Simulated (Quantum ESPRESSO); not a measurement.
Quantum ESPRESSO run on ZnF2 (P4_2/mnm, 6 atoms in the cell): self-consistent single point.

Computed with PBE+U, PSlibrary ultrasoft (PBE) pseudopotentials (plane waves; Quantum ESPRESSO).

```
CELL_PARAMETERS angstrom
      4.76925     0.00000     0.00000
      0.00000     4.76925     0.00000
      0.00000     0.00000     3.17706
ATOMIC_POSITIONS crystal
  Zn 0.50000 0.50000 0.50000
  Zn 0.00000 0.00000 0.00000
  F  0.69686 0.69686 0.00000
  F  0.30314 0.30314 0.00000
  F  0.80314 0.19686 0.50000
  F  0.19686 0.80314 0.50000
```

Reference input (self-consistent single point, DFT, PBE, plane waves, PSlibrary ultrasoft (PBE) pseudopotentials): ecutwfc = 55 Ry; ecutrho = 330 Ry; occupations = smearing; smearing = fd; degauss = 0.00147 Ry; potentials = {Zn: Zn.pbe-dn-rrkjus_psl.1.0.0.UPF, F: F.pbe-n-rrkjus_psl.1.0.0.UPF}; K_POINTS = automatic 5 5 7 0 0 0; conv_thr = 1e-10 Ry. This run's input differs from it in these lines:

```diff
@@ -35,2 +35,4 @@
 5 5 7  0 0 0
+HUBBARD {ortho-atomic}
+U Zn-3d 7
```

Output, abridged:

```
     Self-consistent Calculation

     iteration #  1     ecut=    55.00 Ry     beta= 0.70

     =================== HUBBARD OCCUPATIONS ===================
     ------------------------ ATOM    1 ------------------------
     Tr[ns(  1)] =   9.99471
     eigenvalues:
       0.999  0.999  1.000  1.000  1.000
     ------------------------ ATOM    2 ------------------------
     Tr[ns(  2)] =   9.99471
     eigenvalues:
       0.999  0.999  1.000  1.000  1.000

     Number of occupied Hubbard levels =   19.9894

     total energy              =    -491.64798294 Ry
     estimated scf accuracy    <       0.59467932 Ry

     iteration #  2     ecut=    55.00 Ry     beta= 0.70

     total energy              =    -491.80641400 Ry
     estimated scf accuracy    <       0.47837766 Ry

     iteration #  3     ecut=    55.00 Ry     beta= 0.70

     total energy              =    -491.89998336 Ry
     estimated scf accuracy    <       0.00607570 Ry

   [... 4 blocks of this kind left out ...]

     iteration #  8     ecut=    55.00 Ry     beta= 0.70

     total energy              =    -491.90250078 Ry
     estimated scf accuracy    <          9.9E-09 Ry

     iteration #  9     ecut=    55.00 Ry     beta= 0.70
     End of self-consistent calculation

     =================== HUBBARD OCCUPATIONS ===================
     ------------------------ ATOM    1 ------------------------
     Tr[ns(  1)] =   9.99035
     eigenvalues:
       0.999  0.999  0.999  0.999  1.000
     ------------------------ ATOM    2 ------------------------
     Tr[ns(  2)] =   9.99035
     eigenvalues:
       0.999  0.999  0.999  0.999  1.000

     Number of occupied Hubbard levels =   19.9807

     the Fermi energy is     3.8237 ev

!    total energy              =    -491.90250078 Ry
     estimated scf accuracy    <          9.2E-11 Ry
     smearing contrib. (-TS)   =       0.00000000 Ry
     internal energy E=F+TS    =    -491.90250078 Ry

     Hubbard energy            =       0.00495986 Ry

     convergence has been achieved in   9 iterations

   [... lines left out ...]

     Total force =     0.003434     Total SCF correction =     0.000005

          total   stress  (Ry/bohr**3)                   (kbar)     P=        3.67
   0.00003063   0.00000000   0.00000000            4.51        0.00        0.00
   0.00000000   0.00003063   0.00000000            0.00        4.51        0.00
   0.00000000   0.00000000   0.00001363            0.00        0.00        2.00

   JOB DONE.
```

The run converged in 9 iterations. Against the reference run the pressure goes from -0.03 to 0.37 GPa, the largest force goes from 0.034 to 0.044 eV/Å and the gap on the mesh goes from 3.471 to 4.316 eV.

The starting cell comes from a database of computed structures (which also holds hypothetical and non-ambient phases and stackings), without a prior relaxation at this level. Its lattice was rescaled by a random factor within 2.5 % of one. Spin polarisation is off. The U value is a test value.

Cost on one core of a shared machine: roughly 30 s.
